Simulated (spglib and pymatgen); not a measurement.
```cif
data_F24K4Ni4Rb8
_chemical_formula_sum 'K4 Rb8 Ni4 F24'
_space_group_name_H-M_alt 'Fm-3m'
_space_group_IT_number 225
_space_group_name_Hall '-F 4 2 3'
_cell_length_a 8.89764
_cell_length_b 8.89764
_cell_length_c 8.89764
_cell_angle_alpha 90.000
_cell_angle_beta 90.000
_cell_angle_gamma 90.000
loop_
_atom_site_label
_atom_site_type_symbol
_atom_site_symmetry_multiplicity
_atom_site_Wyckoff_symbol
_atom_site_fract_x
_atom_site_fract_y
_atom_site_fract_z
_atom_site_occupancy
K1 K 4 b 0.50000 0.50000 0.50000 1
Rb1 Rb 8 c 0.25000 0.25000 0.25000 1
Ni1 Ni 4 a 0.00000 0.00000 0.00000 1
F1 F 24 e 0.00000 0.00000 0.21591 1
```

### Question
Compute the powder pattern for Cu Kα1 radiation (λ = 1.54056 Å).

### Answer
Simulated powder pattern, Cu Kα1, λ = 1.54056 Å (kinematic, ideal powder, no thermal factors, no anomalous dispersion; the 30 strongest lines at most, above 1 %, up to 2θ = 90°):

| 2θ (°) | I/Imax (%) | hkl |
|---|---|---|
| 17.25 | 9.2 | (111) |
| 28.35 | 100 | (220) |
| 34.90 | 19 | (222) |
| 40.52 | 45 | (400) |
| 45.56 | 1.5 | (420) |
| 50.19 | 36 | (422) |
| 53.47 | 3.1 | (511)+(333) |
| 58.64 | 25 | (440) |
| 61.62 | 1.3 | (531) |
| 62.59 | 1.2 | (442)+(600) |
| 66.39 | 20 | (620) |
| 70.09 | 4.6 | (622) |
| 73.71 | 7.4 | (444) |
| 76.38 | 1.3 | (551)+(711) |
| 80.76 | 21 | (642) |
| 87.67 | 3.5 | (800) |

Structure: Materials Project mp-555464, relaxed with DFT. (spglib and pymatgen; tolerance 0.01 Å.)
